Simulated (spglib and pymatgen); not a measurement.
Simulated powder pattern, Fe Kα, λ = 1.93735 Å (kinematic, ideal powder, no thermal factors, no anomalous dispersion; the 14 strongest lines at most, above 1 %, up to 2θ = 90°):

```
2θ (°)  I/Imax (%)
------  ----------
40.00          4.3
47.80           46
52.38           86
55.79           13
56.83          100
57.92           73
59.87           12
64.04          8.2
66.89          8.2
83.54          4.9
83.72          1.8
89.14          8.6
```

Problem. Which structure gives this pattern?
A) Nb3Si, I-4 (No. 82), a = b = 10.3529 Å, c = 5.1662 Å, α = β = γ = 90.00°
B) Nb2O5, C2/m (No. 12), a = 13.0075 Å, b = 3.8588 Å, c = 4.0186 Å, α = γ = 90.00°, β = 90.84°
C) NbAs, I4₁md (No. 109), a = b = 3.4665 Å, c = 11.8101 Å, α = β = γ = 90.00°
D) NbCo2, P6₃/mmc (No. 194), a = b = 4.7815 Å, c = 7.7651 Å, α = β = 90.00°, γ = 120.00°

Solution. D, NbCo2, P6₃/mmc (No. 194), a = b = 4.7815 Å, c = 7.7651 Å, α = β = 90.00°, γ = 120.00°

Other candidates: NbAs, DFT-relaxed, Materials Project mp-2059; Nb2O5, DFT-relaxed, Materials Project mp-1595; Nb3Si, DFT-relaxed, Materials Project mp-1205390.

Structure: Materials Project mp-1101983, relaxed with DFT. Worked out with spglib and pymatgen to 0.01 Å.
